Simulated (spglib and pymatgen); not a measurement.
Dy3Ga5: orthorhombic, a = 11.3659 Å, b = 9.6106 Å, c = 6.1023 Å, α = 90.00°, β = 90.00°, γ = 90.00°.

**Question.** Compute d for (1 -1 0) and (-1 0 3) and their interplanar angle.

**Answer.** d(1 -1 0) = 7.339 Å, d(-1 0 3) = 2.002 Å, angle between normals 96.5°; both lie in the zone [-3 -3 -1].

**Question.** Compute d for (010) and (101) and their interplanar angle.

**Answer.** d(010) = 9.611 Å, d(101) = 5.376 Å, angle between normals 90.0°; both lie in the zone [1 0 -1].

**Question.** Give the spacings of the planes (-2 3 3) and (1 3 -2) and the angle between them.

**Answer.** d(-2 3 3) = 1.644 Å, d(1 3 -2) = 2.169 Å, angle between normals 106.4°; both lie in the zone [-15 -1 -9].

Structure: Materials Project mp-1196980, relaxed with DFT. (spglib and pymatgen; tolerance 0.01 Å.)
